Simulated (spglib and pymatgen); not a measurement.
The cell below is in an arbitrary setting: basis, origin, orientation and order of atoms are not standard.

```xyz
24
Lattice="3.9291 6.8053 8.1717 -3.9291 6.8053 0.0000 -3.9291 -6.8053 0.0000" Properties=species:S:1:pos:R:3 pbc="T T T"
Ir    -0.3470    -0.0758     3.8279
Ir    -4.3325     2.1601     3.8279
Ir    -0.4034     4.4936     3.8279
Ir     0.9439    11.2990     7.9137
Ir     0.9439     2.1601     7.9137
Ir     0.8875     6.7295     7.9137
Mg     0.7829     2.4390     5.2261
Mg    -3.9658     6.7295     6.5303
Mg     2.2348     4.4611     7.5822
Mg    -2.8300     8.6967     2.4445
Mg    -2.7195    -0.0758     5.2261
Mg    -0.5586     4.7624     6.5303
Mg    -1.6942    -2.3442     3.4963
Mg    -0.6690    -0.0758     1.1403
Mg    -3.3519    -0.0758     2.4445
Mg    -4.1714    -2.5906     1.1403
Mg    -5.6233    -0.0758     0.2847
Mg    -3.1462     4.2147     5.2261
Mg    -4.1714     2.4390     1.1403
Mg    -0.5586     8.6967     6.5303
Mg    -2.8300     4.7624     2.4445
Mg    -1.6943     2.1927     7.5822
Mg    -1.6943     2.1927     3.4963
Mg    -1.6943     6.7295     4.3705
```

Question: Reduce this cell to its standard setting and name the space group.

Answer: Hexagonal, point group 6mm, Pearson symbol hP24; the primitive cell holds 24 atoms. Sites, in one of the equivalent choices of origin:

Space group P6₃cm (No. 185); a = b = 7.858 Å, c = 8.172 Å, α = β = 90.00°, γ = 120.00°

```json
[
 {"atom": "Mg", "site": "6c", "symmetry": "..m", "x": "0.3695", "y": "0.3695", "z": "0.4113"},
 {"atom": "Mg", "site": "4b", "symmetry": "3..", "x": "0.3333", "y": "0.6667", "z": "0.1996"},
 {"atom": "Mg", "site": "2a", "symmetry": "3.m", "x": "0.0000", "y": "0.0000", "z": "0.3066"},
 {"atom": "Mg", "site": "6c", "symmetry": "..m", "x": "0.2891", "y": "0.2891", "z": "0.0709"},
 {"atom": "Ir", "site": "6c", "symmetry": "..m", "x": "0.3285", "y": "0.3285", "z": "0.7402"}
]
```

Structure: Materials Project mp-568419, relaxed with DFT. By spglib and pymatgen, symprec 0.01 Å.
